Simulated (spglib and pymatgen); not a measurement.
## Yb₂Ga₁₀Ru₃: one structure

Space group P4/mbm (No. 127); a = b = 8.941 Å, c = 6.378 Å, α = β = γ = 90.00°

```tsv
atom	site	symmetry	x	y	z
Yb	4g	m.2m	0.3165	0.1835	0.0000
Ga	16l	1	0.0607	0.2065	0.2919
Ga	4f	2.mm	0.0000	0.5000	0.2848
Ru	4h	m.2m	0.3207	0.1793	0.5000
Ru	2a	4/m..	0.0000	0.0000	0.0000
```

Task: Compute the powder pattern for Mo Kα radiation (λ = 0.71073 Å).

Result: Simulated powder pattern, Mo Kα, λ = 0.71073 Å (kinematic, ideal powder, no thermal factors, no anomalous dispersion; the 30 strongest lines at most, above 1 %, up to 2θ = 45°):

```
2θ (°)  d (Å)  I/Imax (%)          hkl
------  -----  ----------  -----------
9.12    4.471         8.5        (200)
10.20   3.999          34        (210)
12.04   3.388          12        (211)
14.42   2.832          15        (221)
15.73   2.596          27        (202)
15.80   2.585          21        (311)
16.39   2.493          94        (212)
18.21   2.245          39        (222)
18.86   2.169         100        (410)
19.24   2.126          17        (003)
19.34   2.116          87        (312)
19.42   2.107          32        (330)
20.48   1.999          15        (420)
20.92   1.958          25        (322)
25.75   1.595          14        (004)
26.80   1.533          17        (530)
27.07   1.518          16        (413)
27.76   1.481         8.5        (214)
27.93   1.473         8.2        (522)
29.80   1.382          19        (532)
30.52   1.350          11        (602)
30.88   1.335         8.2        (612)
31.92   1.292          13        (622)
32.12   1.285          25        (414)
32.26   1.279          16        (542)
32.46   1.272         9.1        (334)
33.59   1.230         8.9        (632)
35.19   1.175          11  (712)+(552)
37.38   1.109         9.3  (740)+(810)
37.51   1.105         9.9        (534)
```

Coordinates from mp-644533 of the Materials Project (computed, not measured). Analysis: spglib and pymatgen, 0.01 Å.
